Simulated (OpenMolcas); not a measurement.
System: [Pm(NCS)6]3-, a model complex in vacuum: octahedral, Pm–NCS 2.35 Å; shape imposed, not necessarily the one it adopts.

```xyz
19

Pm     0.0000     0.0000     0.0000
N      2.3480     0.0000     0.0000
C      3.5180     0.0000     0.0000
S      5.1480     0.0000     0.0000
N     -2.3480     0.0000     0.0000
C     -3.5180     0.0000     0.0000
S     -5.1480     0.0000     0.0000
N      0.0000     2.3480     0.0000
C      0.0000     3.5180     0.0000
S      0.0000     5.1480     0.0000
N      0.0000    -2.3480     0.0000
C      0.0000    -3.5180     0.0000
S      0.0000    -5.1480     0.0000
N      0.0000     0.0000     2.3480
C      0.0000     0.0000     3.5180
S      0.0000     0.0000     5.1480
N      0.0000     0.0000    -2.3480
C      0.0000     0.0000    -3.5180
S      0.0000     0.0000    -5.1480
```

Total charge -3.

**Question.** Write the OpenMolcas input for a CASSCF on the 4f orbitals of Pm, averaged over all states of the highest spin that this space holds, in ANO-RCC-VDZP on Pm and ANO-RCC-VDZ on N, C, S with RICD, no symmetry, and integrals for a later spin-orbit step. Starting orbitals come from a file.

**Answer.** Pm3+ has 4 active electrons in 7 orbitals; the highest spin is the quintet, with 35 states.

```
&GATEWAY
Coord
19
Angstrom
Pm     0.000000     0.000000     0.000000
N      2.348000     0.000000     0.000000
C      3.518000     0.000000     0.000000
S      5.148000     0.000000     0.000000
N     -2.348000     0.000000     0.000000
C     -3.518000     0.000000     0.000000
S     -5.148000     0.000000     0.000000
N      0.000000     2.348000     0.000000
C      0.000000     3.518000     0.000000
S      0.000000     5.148000     0.000000
N      0.000000    -2.348000     0.000000
C      0.000000    -3.518000     0.000000
S      0.000000    -5.148000     0.000000
N      0.000000     0.000000     2.348000
C      0.000000     0.000000     3.518000
S      0.000000     0.000000     5.148000
N      0.000000     0.000000    -2.348000
C      0.000000     0.000000    -3.518000
S      0.000000     0.000000    -5.148000
Basis = Pm.ANO-RCC-VDZP, N.ANO-RCC-VDZ, C.ANO-RCC-VDZ, S.ANO-RCC-VDZ
Group = NoSym
NoMove
RICD
AMFI
AngMom = 0.0 0.0 0.0
&SEWARD
* start.h5: active orbitals start as Pm1 4f, inactive ones as the lowest guess orbitals orthogonal to them
&RASSCF
FileOrb = start.h5
Spin = 5
NActEl = 4 0 0
Inactive = 117
RAS2 = 7
CIRoot = 35 35 1
Iter = 200 100
OrbListing = nothing
PrWf = 0.1
```

This input converged in 16 iterations.
